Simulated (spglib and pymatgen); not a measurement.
Simulated powder pattern, Fe Kα, λ = 1.93735 Å (kinematic, ideal powder, no thermal factors, no anomalous dispersion; the 14 strongest lines at most, above 1 %, up to 2θ = 90°):

```tsv
2θ (°)	I/Imax (%)
24.61	7.2
25.40	5.7
43.32	25
46.24	73
50.46	9.7
50.89	100
52.17	22
52.23	93
57.32	24
58.50	14
65.22	5.9
81.57	27
85.08	26
88.14	37
```

Task: To which candidate does the pattern belong?
(A) TmOs2, P6₃/mmc (No. 194), a = b = 5.2484 Å, c = 8.8115 Å, α = β = 90.00°, γ = 120.00°
(B) TmN, Fm-3m (No. 225), a = b = c = 4.7856 Å, α = β = γ = 90.00°
(C) TmS, Fm-3m (No. 225), a = b = c = 5.4067 Å, α = β = γ = 90.00°
(D) OsO4, C2 (No. 5), a = 9.3313 Å, b = 4.7927 Å, c = 4.9267 Å, α = γ = 90.00°, β = 119.19°

Result: A, TmOs2, P6₃/mmc (No. 194), a = b = 5.2484 Å, c = 8.8115 Å, α = β = 90.00°, γ = 120.00°

Other candidates: TmS, DFT-relaxed, Materials Project mp-1766; OsO4, DFT-relaxed, Materials Project mp-551905; TmN, DFT-relaxed, Materials Project mp-1975.

Coordinates from mp-1102316 of the Materials Project (computed, not measured). Worked out with spglib and pymatgen to 0.01 Å.
